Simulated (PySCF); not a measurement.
Gas-phase reaction: 4 BHCl2 + BCl = 2 BH2 + 3 BCl3

Computed with PySCF and rigid-rotor harmonic-oscillator thermochemistry at 1 bar. † marks an energy on the PBE0/def2-TZVP geometry and frequencies; other levels use their own. MP2 and CCSD(T) freeze the core. 6-31G* has spherical d functions here. Open shells (unrestricted): BH2 (multiplicity 2); the rest are closed-shell singlets. B3LYP is the form with VWN-RPA correlation. MP2 isn't extrapolated to the basis-set limit. CCSD(T) isn't extrapolated to the basis-set limit.

HF/def2-TZVP† gives ΔH°(298 K) = 166 kJ.

What do MP2/def2-SVP†, CCSD(T)/def2-TZVPP†, B3LYP/6-31G* give?

MP2/def2-SVP†: 209 kJ; CCSD(T)/def2-TZVPP†: 256 kJ; B3LYP/6-31G*: 248 kJ. For scale, ΔH°(298 K) is 166 kJ at this level, 257 kJ at ωB97M-V/def2-TZVP†, and runs from 166 to 378 kJ over the 20 levels computed.
